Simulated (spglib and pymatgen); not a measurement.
Space group C2/m (No. 12); a = 9.8447 Å, b = 7.4992 Å, c = 7.1015 Å, α = 90.00°, β = 130.89°, γ = 90.00°

| atom | site | symmetry | x | y | z |
|---|---|---|---|---|---|
| Ca | 4i | m | 0.1366 | 0.0000 | 0.3911 |
| H | 8j | 1 | 0.0912 | 0.2678 | 0.0297 |
| C | 4h | 2 | 0.5000 | 0.1039 | 0.5000 |
| Cl | 4i | m | 0.2620 | 0.5000 | 0.1303 |
| O | 8j | 1 | 0.1115 | 0.3203 | 0.4927 |
| O | 4g | 2 | 0.0000 | 0.1860 | 0.0000 |

**Question.** List all atoms of the conventional cell.

**Answer.** 32 atoms, in fractional coordinates:

```
atom       x       y       z
----  ------  ------  ------
Ca    0.1366  0.0000  0.3911
Ca    0.3634  0.5000  0.6089
Ca    0.6366  0.5000  0.3911
Ca    0.8634  0.0000  0.6089
H     0.0912  0.2678  0.0297
H     0.0912  0.7322  0.0297
H     0.4088  0.2322  0.9703
H     0.4088  0.7678  0.9703
H     0.5912  0.2322  0.0297
H     0.5912  0.7678  0.0297
H     0.9088  0.2678  0.9703
H     0.9088  0.7322  0.9703
C     0.0000  0.3961  0.5000
C     0.0000  0.6039  0.5000
C     0.5000  0.1039  0.5000
C     0.5000  0.8961  0.5000
Cl    0.2380  0.0000  0.8697
Cl    0.2620  0.5000  0.1303
Cl    0.7380  0.5000  0.8697
Cl    0.7620  0.0000  0.1303
O     0.1115  0.3203  0.4927
O     0.1115  0.6797  0.4927
O     0.3885  0.1797  0.5073
O     0.3885  0.8203  0.5073
O     0.6115  0.1797  0.4927
O     0.6115  0.8203  0.4927
O     0.8885  0.3203  0.5073
O     0.8885  0.6797  0.5073
O     0.0000  0.1860  0.0000
O     0.0000  0.8140  0.0000
O     0.5000  0.3140  0.0000
O     0.5000  0.6860  0.0000
```

The structure is the DFT-relaxed one (GGA, GGA+U or r2SCAN) of Materials Project entry mp-644418. Analysis: spglib and pymatgen, 0.01 Å.
